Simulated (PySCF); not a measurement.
PySCF input file for AlCl2, SMILES [Cl][Al+][Cl], charge +1, PBE/pcJ-1. The structure is a stationary point at ωB97X-D3(BJ)/def2-TZVP. The spin state was assumed, not searched. The isomer is the one that the SMILES or the coordinates give; other isomers of the formula were not compared.

```python
import numpy as np
from pyscf import gto, scf, dft
from pyscf.prop.ssc import rks as ssc

mol = gto.M(
    atom='''
    Al    0.00000000    0.00000000    0.00000000
    Cl    0.00000000    0.00000000   -1.99267533
    Cl    0.00000000    0.00000000    1.99267533
    ''',
    basis='pcJ-1',
    charge=1,
    spin=0,
    max_memory=1600,
    verbose=3,
)
mf = dft.RKS(mol, xc='pbe')
mf.grids.level = 3
mf.conv_tol = 1e-10
mf.max_cycle = 100
mf.kernel()
j = ssc.SSC(mf)
j.with_fcsd = True
j.max_cycle_cphf = 80
j.conv_tol = 1e-7
e11 = j.kernel()
```

Output:

```
converged SCF energy = -1154.64968512182
Reduced spin-spin coupling constant K (Hz)
               #0        #1        #2
        0 Al   0.00000
        1 Cl -134.74230   0.00000
        2 Cl -134.74262 -24.35963   0.00000
Spin-spin coupling constant J (Hz)
               #0        #1        #2
        0 Al   0.00000
        1 Cl -107.53733   0.00000
        2 Cl -107.53758  -7.31306   0.00000
```

The calculation finished and met its thresholds.
